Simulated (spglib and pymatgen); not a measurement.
Film: Hf(AlFe)6, Immm (No. 71), a = 4.9082 Å, b = 8.4622 Å, c = 8.4871 Å, α = β = γ = 90.00°.

Substrate: MgO, Fm-3m (No. 225), a = b = c = 4.1940 Å, α = β = γ = 90.00°; face (111).

Find a small coincidence cell for low-index faces of Hf(AlFe)6 on MgO (111), and its misfit.

One answer among several that fit: lattice matching after Zur and McGill, cells up to 250 Å², about 3 % in length and 1 % in angle, strain as put on the film; geometry alone, chemistry at the interface ignored.

```csv
film face,film meshes,substrate meshes,area (Å²),side 1 (Å),side 2 (Å),angle (°),strain 1 (%),strain 2 (%)
(100),none,–,–,–,–,–,–,–
(010),6,31,236.1,16.51,16.51,60.0,-2.7,-2.8
(001),6,31,236.1,16.51,16.51,60.0,-2.4,-2.8
(110),none,–,–,–,–,–,–,–
```

MgO: Coordinates from mp-1265 of the Materials Project (computed, not measured).

The structure is the DFT-relaxed one (GGA, GGA+U or r2SCAN) of Materials Project entry mp-1224395. (spglib and pymatgen; tolerance 0.01 Å.)
